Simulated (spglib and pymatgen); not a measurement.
Space group Pnma (No. 62); a = 14.0044 Å, b = 6.1446 Å, c = 8.8139 Å, α = β = γ = 90.00°

```
atom  site  symmetry       x       y       z
----  ----  --------  ------  ------  ------
Rb      4c       .m.  0.1344  0.2500  0.4940
Y       4c       .m.  0.0924  0.7500  0.2116
Te      4c       .m.  0.1954  0.2500  0.9955
Te      4c       .m.  0.4237  0.2500  0.2835
O       8d         1  0.1981  0.0127  0.1319
O       4c       .m.  0.1733  0.7500  0.4415
O       8d         1  0.4917  0.0127  0.2000
O       4c       .m.  0.4768  0.2500  0.4798
```

Primitive lattice vectors (Å):
```
14.0044   0.0000   0.0000
 0.0000   6.1446   0.0000
 0.0000   0.0000   8.8139
```

**Question.** Give the reciprocal lattice vectors (with 2π) and the volume of the Brillouin zone.

**Answer.** rows in 1/Å:
```
0.4487  0.0000  0.0000
0.0000  1.0226  0.0000
0.0000  0.0000  0.7129
```

Zone volume 0.3271 Å⁻³.

**Question.** How many irreducible k-points remain of a Γ-centred 4×6×4 mesh, with time reversal?

**Answer.** 36 of 96.

The structure is the DFT-relaxed one (GGA, GGA+U or r2SCAN) of Materials Project entry mp-1194706. (spglib and pymatgen; tolerance 0.01 Å.)
